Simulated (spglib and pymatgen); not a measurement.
```
CELL_PARAMETERS angstrom
      3.47428     0.00000     0.00000
     -1.73714     3.00881     0.00000
      0.00000     0.00000    26.90101
ATOMIC_POSITIONS crystal
  Ta 0.66667 0.33333 0.24876
  Ta 0.66667 0.33333 0.75124
  Ta 0.33333 0.66667 0.00000
  Ta 0.66667 0.33333 0.50000
  Se 0.00000 0.00000 0.31064
  Se 0.00000 0.00000 0.68936
  Se 0.33333 0.66667 0.43806
  Se 0.33333 0.66667 0.56194
  Se 0.00000 0.00000 0.18684
  Se 0.00000 0.00000 0.81316
  Se 0.66667 0.33333 0.93819
  Se 0.66667 0.33333 0.06181
```

Q: Compute the reciprocal basis b1, b2, b3 (a_i·b_j = 2π δ_ij).

A: rows in 1/Å:
```
1.8085  1.0441  0.0000
0.0000  2.0883  0.0000
0.0000  0.0000  0.2336
```

Zone volume 0.8821 Å⁻³.

Q: Reduce the Γ-centred 12×12×1 Monkhorst–Pack mesh by symmetry and time reversal: how many points are left?

A: 19 of 144.

Structure: Materials Project mp-637232, relaxed with DFT. By spglib and pymatgen, symprec 0.01 Å.
